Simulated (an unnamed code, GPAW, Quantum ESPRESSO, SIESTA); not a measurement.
## In₃Pd₂ (P1, 5 atoms in the cell) computed with different codes at matched settings

Self-consistent single point.

```yaml
crystal:
  lattice:
    - [4.56122, 0.00000, 0.00000]
    - [-2.28061, 3.95013, 0.00000]
    - [0.00000, 0.00000, 5.56368]
  atoms:
    - { symbol: In, position: [0.99324, 0.99020, 0.00280] }
    - { symbol: In, position: [0.32911, 0.67278, 0.64023] }
    - { symbol: In, position: [0.67875, 0.34259, 0.34094] }
    - { symbol: Pd, position: [0.33209, 0.67451, 0.14445] }
    - { symbol: Pd, position: [0.66681, 0.31991, 0.87157] }
```

Shared settings, as the unnamed code writes them: kpoints.mp_grid.grid = 5 5 3; scf.occupations.method = fermi_dirac; scf.occupations.width = 0.05 eV. Potentials and cutoffs stand in the table.

```tsv
code	model	pressure (GPa)	largest force (eV/Å)	cutoff
SIESTA	LDA PW92, numerical atomic orbitals TZP, PseudoDojo LDA standard norm-conserving potentials (rewritten from UPF to PSML)	-4.40	1.252	grid 300 Ry
unnamed code	LDA (PW92), PAW files made with PBE	-4.37	1.049	420 eV
Quantum ESPRESSO	LDA (PZ), GBRV 1.5 ultrasoft (LDA) pseudopotentials	-5.36	1.045	40 Ry
GPAW	LDA (Perdew-Wang 92), GPAW PAW datasets LDA (gpaw-data 1.0.1)	-4.59	1.047	600 eV
```

Size of the force on each atom (eV/Å): Sizes of forces hide their directions.

| code | In1 | In2 | In3 | Pd4 | Pd5 |
|---|---|---|---|---|---|
| SIESTA | 0.356 | 0.210 | 1.252 | 0.355 | 1.180 |
| unnamed code | 0.321 | 0.219 | 1.049 | 0.317 | 0.997 |
| Quantum ESPRESSO | 0.320 | 0.217 | 1.045 | 0.316 | 1.004 |
| GPAW | 0.317 | 0.208 | 1.047 | 0.311 | 0.992 |

On the unnamed code's run: spin polarisation is off.

The spread over the programs that give each value: pressure within 0.99 GPa; largest force within 0.207 eV/Å.

SIESTA uses small atom-centred bases, whose incompleteness enters pressures, forces and empty levels differently from a plane-wave cutoff. The unnamed code's pressure is given at a fixed set of plane waves, as the other plane-wave codes print theirs. The same LDA comes in different parametrisations, which differ slightly. In the force vectors, SIESTA (by 0.204) lies more than 0.08 eV/Å from the median of the plane-wave programs.

The shared mesh is coarse (it stands for a supercell whose shortest vector is 17 Å), so the values are not converged in it.

The starting cell comes from a database of computed structures (which also holds hypothetical and non-ambient phases and stackings), without a prior relaxation at this level. Its atoms were displaced at random from the sites of space group no. 164.

Left out of this page: Elk (not drawn, or without a comparable value).

Keys are those of the unnamed code.
